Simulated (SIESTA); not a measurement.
Input and output of a self-consistent single point for KMgF₃ (P1, 5 atoms in the cell) (SIESTA).

Computed with GGA PBE, numerical atomic orbitals TZP, PseudoDojo PBE standard norm-conserving potentials (rewritten from UPF to PSML) (SIESTA).

The change in words: atoms moved at random. Reference geometry:
```xyz
5
Lattice="3.9900 0.0000 0.0000 0.0000 3.9900 0.0000 0.0000 0.0000 3.9900" Properties=species:S:1:pos:R:3 pbc="T T T"
K      0.0000     0.0000     0.0000
Mg     1.9950     1.9950     1.9950
F      1.9950     0.0000     1.9950
F      0.0000     1.9950     1.9950
F      1.9950     1.9950     0.0000
```

Reference input (self-consistent single point, DFT, GGA PBE, numerical atomic orbitals TZP, PseudoDojo PBE standard norm-conserving potentials (rewritten from UPF to PSML)): XC.functional = GGA; XC.authors = PBE; potentials = PseudoDojo PBE standard; PAO.BasisSize = TZP; PAO.EnergyShift = 0.005 Ry; MeshCutoff = 400 Ry; kgrid.MonkhorstPack = 4 4 4; OccupationFunction = FD; ElectronicTemperature = 580.23 K; MaxSCFIterations = 150; SCF.Mixer.Method = Pulay; SCF.Mixer.Weight = 0.1. This run's input differs from it in these lines:

```diff
@@ -19,7 +19,7 @@
 %block AtomicCoordinatesAndAtomicSpecies
-     0.000000000    0.000000000    0.000000000  1
-     3.770003619    3.770003619    3.770003619  2
-     3.770003619    0.000000000    3.770003619  3
-     0.000000000    3.770003619    3.770003619  3
-     3.770003619    3.770003619    0.000000000  3
+    -0.000414700    0.036048775    0.113823949  1
+     3.775598304    3.767613436    3.776804705  2
+     3.806640514   -0.116809792    3.759560709  3
+     0.030838630    3.798414366    3.698207670  3
+     3.697355649    3.824744071   -0.038386177  3
 %endblock AtomicCoordinatesAndAtomicSpecies
```

Log, with long lists cut:

```
        iscf     Eharris(eV)        E_KS(eV)     FreeEng(eV)     dDmax    Ef(eV) dHmax(eV)
   scf:    1    -4445.697624    -4452.318864    -4452.318864  1.775652 -8.880891  5.884133
   scf:    2    -4453.735881    -4453.054904    -4453.054904  0.110967 -9.319570  4.510118
   scf:    3    -4454.508719    -4454.126305    -4454.126305  0.526062 -5.980084  1.631308
   scf:    4    -4453.800525    -4454.018147    -4454.018147  0.358780 -7.099535  1.562649
   scf:    5    -4454.199198    -4454.120797    -4454.120797  0.122323 -7.147781  0.678962
   [... 3 lines left out ...]
   scf:    9    -4454.144569    -4454.144511    -4454.144511  0.005982 -7.136103  0.003346
   scf:   10    -4454.144511    -4454.144511    -4454.144511  0.000888 -7.136882  0.002024
   scf:   11    -4454.144511    -4454.144511    -4454.144511  0.000196 -7.137231  0.000053
   scf:   12    -4454.144511    -4454.144511    -4454.144511  0.000059 -7.137264  0.000365
SCF Convergence by DM+H criterion
max |DM_out - DM_in|         :     0.0000588224
max |H_out - H_in|      (eV) :     0.0003653767
SCF cycle converged after 12 iterations

Using DM_out to compute the final energy and forces

siesta: E_KS(eV) =            -4454.1445

siesta: E_KS - E_eggbox =     -4454.1445

siesta: Atomic forces (eV/Ang):
     1    0.002651   -0.056614   -0.192644
     2    0.068494   -0.418258   -0.158426
     3   -0.002342    0.891111    0.022206
     4   -0.227937   -0.189110    0.105223
     5    0.142604   -0.222867    0.211386
   Tot   -0.016530    0.004262   -0.012256
   Max    0.891111
   Res    0.289034    sqrt( Sum f_i^2 / 3N )
   Max    0.891111    constrained

Stress tensor Voigt[x,y,z,yz,xz,xy] (kbar):      -35.73      -40.57      -38.26       -0.06        0.83       -0.31
   [... lines left out ...]
siesta: FreeEng =     -4454.144511
   [... lines left out ...]
siesta:    -0.022303   -0.000195    0.000521
siesta:    -0.000195   -0.025319   -0.000037
siesta:     0.000521   -0.000037   -0.023877

siesta: Cell volume =         63.521199 Ang**3

siesta: Pressure (static):
siesta:                Solid            Molecule  Units
siesta:           0.00025957          0.00033770  Ry/Bohr**3
siesta:           0.02383291          0.03100586  eV/Ang**3
siesta:          38.18453480         49.67685899  kBar
```

The run converged in 12 iterations. Against the reference run the free energy rises by 9.4 meV/atom, the pressure goes from 3.40 to 3.82 GPa, the largest force goes from 0.000 to 0.891 eV/Å and the gap on the mesh goes from 7.057 to 7.035 eV.

The starting cell has typed, rounded lattice constants, without a prior relaxation at this level. For this run, on top of that: atoms moved at random. Values carry the incompleteness of an atom-centred basis. The basis of the alkali or alkaline-earth atoms may lack their empty d shell, which can raise the gap. With a pressure of about 4 GPa the cell is away from its equilibrium volume at this level.
